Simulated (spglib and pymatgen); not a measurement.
Simulated powder pattern, Co Kα, λ = 1.79026 Å (kinematic, ideal powder, no thermal factors, no anomalous dispersion; the 14 strongest lines at most, above 1 %, up to 2θ = 90°):

```tsv
2θ (°)	I/Imax (%)
14.51	17
34.20	26
39.05	22
42.83	91
43.00	100
44.54	69
57.19	23
63.63	21
67.20	26
69.48	13
72.05	12
86.37	14
88.32	13
88.80	22
```

Q: To which candidate does the pattern belong?
(A) TmAs, Fm-3m (No. 225), a = b = c = 5.7260 Å, α = β = γ = 90.00°
(B) Tm3Ir, Pnma (No. 62), a = 7.1238 Å, b = 8.9405 Å, c = 6.3478 Å, α = β = γ = 90.00°
(C) TmN, Fm-3m (No. 225), a = b = c = 4.7856 Å, α = β = γ = 90.00°
(D) Tm5Ir3, P6₃/mcm (No. 193), a = b = 8.1828 Å, c = 6.0878 Å, α = β = 90.00°, γ = 120.00°

A: D, Tm5Ir3, P6₃/mcm (No. 193), a = b = 8.1828 Å, c = 6.0878 Å, α = β = 90.00°, γ = 120.00°

Other candidates: Tm3Ir, DFT-relaxed, Materials Project mp-1188237; TmAs, DFT-relaxed, Materials Project mp-1101; TmN, DFT-relaxed, Materials Project mp-1975.

Structure: Materials Project mp-1208004, relaxed with DFT. Worked out with spglib and pymatgen to 0.01 Å.
